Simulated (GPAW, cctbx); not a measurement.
# Bonding in ReAs2Ru as X-rays see it

Question: by how much does bonding change the X-ray structure factors of ReAs2Ru, how firmly does DFT give the change, and what does a routine refinement make of it?

The start was made by putting kin elements into a known structure type; the compound need not exist, or be stable, in this form. All numbers below are calculated.

## 1. Relax the structure

The density hangs on the geometry, so cell and atoms are relaxed first, with the symmetry held. The cutoff is set higher than for the density because stress converges slowly with plane waves.

Settings: GPAW 26.7.0, PBE, 570 eV, 6×3×3 k-points (along the axes of the calculation cell), Fermi–Dirac width 0.1 eV, BFGS to 0.03 eV/Å.

```text
cell
1.0
    -3.337000000    0.000000000    0.000000000
     0.000000000    0.000000000   -5.813000000
     0.000000000   -6.290000000    0.000000000
Re Ru As
2 2 4
Direct
0.000000000 0.991900000 0.565800000
0.000000000 0.491900000 0.434200000
0.500000000 0.999500000 0.935300000
0.500000000 0.499500000 0.064700000
0.000000000 0.797000000 0.182400000
0.000000000 0.297000000 0.817600000
0.500000000 0.192700000 0.331500000
0.500000000 0.692700000 0.668500000
```

```console
$ OMP_NUM_THREADS=1 mpirun -n 4 gpaw python run.py > gpaw.log
```

```text
BFGS:    0      -60.377804        1.580641
BFGS:    1      -60.613983        1.146859
BFGS:    2      -60.877410        0.478602
BFGS:    3      -60.901641        0.403213
...
BFGS:   24      -60.980163        0.037389
BFGS:   25      -60.980293        0.035324
BFGS:   26      -60.980443        0.023759
cell  3.2276 5.9851 6.4543  90.00 90.00 90.00
volume 124.680 A^3, largest force 0.022 eV/A, largest stress 0.18 GPa
```

After 26 steps the volume has changed by +2.2 % and the energy by -0.603 eV; the largest stress left is 0.18 GPa. It took 7.9 min on 4 cores of Intel(R) Xeon(R) Platinum 8488C (Sapphire Rapids) (shared host), peak memory 1.5 GiB.

Relaxed structure: Pmc2_1 (no. 26), a = 3.2276 Å, b = 6.4543 Å, c = 5.9851 Å, α = 90.00°, β = 90.00°, γ = 90.00°.

| atom | mult. | x | y | z |
| --- | --- | --- | --- | --- |
| Re1 | 2 | 0 | 0.4476 | 0.9913 |
| Ru1 | 2 | 1/2 | 0.0474 | 0.9988 |
| As1 | 2 | 0 | 0.8134 | 0.8005 |
| As2 | 2 | 1/2 | 0.6892 | 0.1905 |

## 2. Density and charge transfer

X-rays see the whole electron density, so the PAW density is rebuilt with its core regions. Subtracting spherical free atoms from the same code cancels the cores and leaves the deformation density Δρ, the part due to bonding.

Settings: PBE, 450 eV, 7×4×4 k-points (along the axes of the calculation cell), Fermi–Dirac width 0.1 eV; primitive cell of 8 atoms.

```console
$ OMP_NUM_THREADS=1 mpirun -n 4 gpaw python run.py > gpaw.log
```

```text
|iter:   1|       0s |  -62.283503 | +0.39 |       |
|iter:   2|       1s |  -61.328466 | -1.39 | -1.13 |
|iter:   3|       3s |  -60.978173 | -2.16 | -1.27 |
...
|iter:  13|      18s |  -60.788119c| -6.29 | -4.17c|
|iter:  14|      19s |  -60.788111c| -6.96 | -4.77c|
|iter:  15|      21s |  -60.788112c| -7.51c| -5.15c|
```

```text
grid (32, 60, 64)  electrons 370.000  moved by bonding 1.844 e
deformation density beyond 0.5 A of the nuclei: max 0.229, min -0.365 e/A^3
atom        x       y       z   Voronoi charge  moment
Re1    0.0000  0.0087  0.5524     -0.020       0.00
Re2    0.0000  0.5087  0.4476     -0.020       0.00
Ru3    0.5000  0.0012  0.9526      0.020       0.00
Ru4    0.5000  0.5012  0.0474      0.020       0.00
As5    0.0000  0.1995  0.1866     -0.003       0.00
As6    0.0000  0.6995  0.8134     -0.003       0.00
As7    0.5000  0.8095  0.3108      0.003       0.00
As8    0.5000  0.3095  0.6892      0.003       0.00
mean inner potential of superposed free atoms 27.754 V
total magnetic moment 0.000 muB
```

Deformation density in a plane through the shortest contact of the Re atom at the origin, in 0.01 e/Å³ (clipped at ±99); x from -1.6 to 4.1 Å, y from 2.4 down to -2.4 Å:

```text
  4   2  -5   .   .  -7  -5   1   1   1   2   2  -4  -6   .  -5
  1  -1  -5  -6  -6  -6  -3   0   0  -1   0   0  -3  -6  -5  -1
 -1   0   1   4   6   3   1   0  -1  -1  -1   0   0  -1   0   2
 -2   2   4   6   6   3   1   0   0   0  -1  -1   0   1   1   1
  1   4   2   0  -3  -2  -3   1   3   1  -4  -6  -3   0   1   1
  5   4  -1  -3   .   4  -2   1   6   0  -6   .  -6   0   2   2
  5   1  -7  -6   .   . -10   2   8  -1   .   .  -5   0   4   3
  3   0  -4   3   .   0  -1   2   6   0  -6   .  -5   3   4   3
  1   2   1   2  -3  -4  -2   2   4   3  -1  -3   0   3   2   0
  1   3   5   6   3   0   2   3   2   3   5   4   3   2   0   0
  3   1   0   3   4   4   3   0  -6  -8   1   3   2   2   1   2
  4  -5  -7  -7  -1   4   2  -2  -9 -27   1  -3   1   3   4   5
  1  -6   .   .  -3   5   2 -13   .   .   .  -9   2   5   5   5
```

Atoms in or within 0.15 Å of the plane: Re (0.0, 0.0), As (2.5, 0.0) Å. Dots mark points within about 0.45 Å of a nucleus; large values next to them are atomic features.

Hardly any net charge crosses the Voronoi midplanes, which need not mean no transfer: free-atom tails already reach into the neighbours' cells. Along the shortest contact from the Re atom at the map's origin, Re–As at 2.50 Å, Δρ is +0.07 e/Å³ at the midpoint and highest, +0.08, 1.44 Å from Re (points within 0.5 Å of a nucleus left out): a modest build-up. At the midpoints of other shortest contacts it is +0.08 (Ru–As, 2.51 Å), 0.00 (As–As, 2.95 Å), +0.03 (Re–Ru, 3.05 Å) and +0.02 (Ru–Ru, 3.05 Å) e/Å³. Point values carry grid noise of about 0.01 e/Å³. The run needed 15 iterations, 31 s.

## 3. From the density to structure factors

The Fourier components of Δρ, added to those of the free atoms, give the static X-ray structure factors; the Mott–Bethe relation turns them into the Fourier components V of the potential that fast electrons feel.

```text
static structure factors of the conventional cell: F in electrons, V (Mott-Bethe) in volts
   h  k  l      d  |F| table  |F| free   |F| DFT   change   |V| free  |V| DFT  change %
   0  1  0  6.4543    55.824    55.780    55.868    0.089     1.615    1.479     -8.4
   0  1  1  4.3886    31.162    31.136    31.228    0.092     1.279    1.214     -5.1
   1  0  0  3.2276    58.107    58.161    58.341    0.180     1.470    1.401     -4.7
   0  2  0  3.2271    88.159    87.988    88.107    0.119     3.739    3.693     -1.2
   0  0  2  2.9925   120.413   120.188   120.216    0.028     5.230    5.221     -0.2
   1  1  0  2.8868   152.128   151.938   151.958    0.020     7.328    7.322     -0.1
   0  2  1  2.8405    84.551    84.614    84.682    0.068     4.817    4.801     -0.3
   0  1  2  2.7149    56.379    56.423    56.567    0.144     1.702    1.665     -2.1
   1  1  1  2.6001    93.110    93.174    93.264    0.089     5.537    5.515     -0.4
   1  2  0  2.2821    42.893    42.854    42.930    0.076     0.863    0.849     -1.7
   1  0  2  2.1944    91.991    91.922    91.944    0.022     4.106    4.112      0.2
   0  2  2  2.1943   207.533   207.329   206.897   -0.433     9.958   10.035      0.8
   0  3  0  2.1514    26.482    26.435    26.454    0.019     0.403    0.400     -0.8
   1  2  1  2.1323   135.416   135.259   134.845   -0.413     6.233    6.302      1.1
```

The largest X-ray change is -0.43 e on 022, 0.2 % of |F|. For electrons V goes as (Z − F)/g², so a change of F counts against Z − F, which is small at low angle and wherever the atoms' terms cancel: |V| of 010 moves by -8.4 % (1.61 to 1.48 V) against +0.2 % in |F|. The last three rows still change by up to 0.43 e; the table stops while the angles are still low. The tabulated Hartree–Fock atoms differ from the free DFT atoms by up to 0.22 e, so the choice of reference atom matters too.

## 4. Which functional?

The same geometry is run with other functionals, to see whether the bonding signal is larger than the spread between approximations. Free atoms are LDA for LDA and PBE otherwise. Any other changed setting is in the row's label.

```csv
run,ΔF 022 (e),ΔF 100 (e),ΔF 012 (e),q(Re) (e),moved (e),time
PBE,-0.433,+0.180,+0.144,-0.020,1.844,31 s
LDA,-0.418,+0.179,+0.143,-0.023,1.787,30 s
RPBE,-0.434,+0.175,+0.138,-0.022,1.887,33 s
```

At the base's settings ΔF(022) spans -0.434 to -0.418 e, a spread of 4 % of the PBE value; over the three listed reflections the spread is at most 4 %, so sign and size hold across the functionals. Times are from shared hosts.

## 5. Refining ordinary atoms against data with bonding

Routine crystallography fits spherical atoms. To see the bias, intensities are simulated from tabulated atoms plus the DFT change ΔF, so that bonding alone can misfit (5582 reflections of the full sphere, merged to the counts below, to 0.45 Å, 1.5 % proportional noise plus counting noise, assumed isotropic U as listed, Δρ smeared by the mean U) and refined with cctbx over different ranges.

```
                    range  data      R1  GooF  U Re1 (true 0.0071)  U Ru1 (true 0.0088)  U As1 (true 0.0098)  U As2 (true 0.0098)  largest shift (Å)  Δρ max, min (e/Å³)
                 all data  1584  0.0078  0.95               0.0071               0.0088               0.0098               0.0098             0.0004         0.73, -0.74
 low resolution, d > 0.84   265  0.0051  0.92               0.0071               0.0086               0.0096               0.0097             0.0009         0.39, -0.30
     high order, d < 0.75  1222  0.0094  0.96               0.0071               0.0088               0.0098               0.0098             0.0005         0.68, -0.59
occupancies free, d > 0.7   451  0.0055  0.94               0.0071               0.0087               0.0098               0.0097             0.0009         0.45, -0.36
```

With all data GooF is 0.95, so at this noise the bonding hardly shows; the top residual peak lies 1.23 Å from As and 1.85 Å from Re. No U is off by more than 3 s.u. at low resolution. With Re1 held at 1 and the scale free, the other occupancies refine to Ru1 1.000(0.002), As1 1.000(0.003) and As2 1.000(0.003), within three s.u. of full.

## 6. Answer

Bonding moves 1.84 e in the primitive cell of ReAs2Ru and changes the structure factors of the conventional cell in the table above by at most 0.43 e (022, 0.2 %), and among reflections above 2 % of the strongest by up to 0.3 % (100). The shortest bond, Re–As, has Δρ = +0.07 e/Å³ at its midpoint. At the base's settings ΔF(022) spans -0.434 to -0.418 e, a spread of 4 % of the PBE value; over the three listed reflections the spread is at most 4 %, so sign and size hold across the functionals. With all data GooF is 0.95, so at this noise the bonding hardly shows. Limits: static density, frozen cores, no spin–orbit coupling.

[Outputs are excerpts: Python notices, other lines and further rows are left out; steps that failed or that the build refused (PBEsol, TPSS) are not shown.]

[Logs are printed without paths, hosts, clocks, repeated set-up lines and the standing remarks that a program may print on its own settings, such as how far it seeks lower states.]
